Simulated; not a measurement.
Step by step: energy of the free C(0001) layer (cell A) over C (graphite, P6₃/mmc)

This concerns the energy of the free C(0001) layer (cell A) over C (graphite, P6₃/mmc). Reaction: 2 C (graphite) → cell A. Negative: the products are lower in energy. The value is per atom of the right-hand side.

A: a layer of C (graphite, P6₃/mmc), 2 atoms, hexagonal cell of 2.46 Å (5.3 Å²), symmetry P6/mmm within 0.02 Å, 0.0 Å thick under 16 Å of vacuum, in-plane vectors held at the crystal's; planes from bottom to top: C2, all atoms in one plane; all atoms within 0.5 Å of the crystal's sites, in a cell too small to show a reconstruction; spin state with PBE: run without spin.

Setting: static, neutral cells (PAW) whose structures rest at the PBE+D3(BJ) level. The program runs with its default PAW set. Other levels take these structures. The lattices are those relaxed with PBE+D3(BJ), so at other levels the solids can be strained. A dispersion term (D3(BJ), or D4 for r2SCAN) was computed beside these levels and is taken off wherever the name lacks it.

Total energies of the cells in eV, at zero smearing width. They compare only within one column; the weights balance every element.

```json
[
 {"cell": "A: C(0001) layer", "atoms": "2", "weight": "+1", "PBE": "-501.88587"},
 {"cell": "C (graphite)", "atoms": "4", "weight": "−1/2", "PBE": "-1003.72006"}
]
```

PBE: (-501.88587) − 1/2 × (-1003.72006) = -0.026 eV; dividing by 2 atoms gives -13 meV/atom.
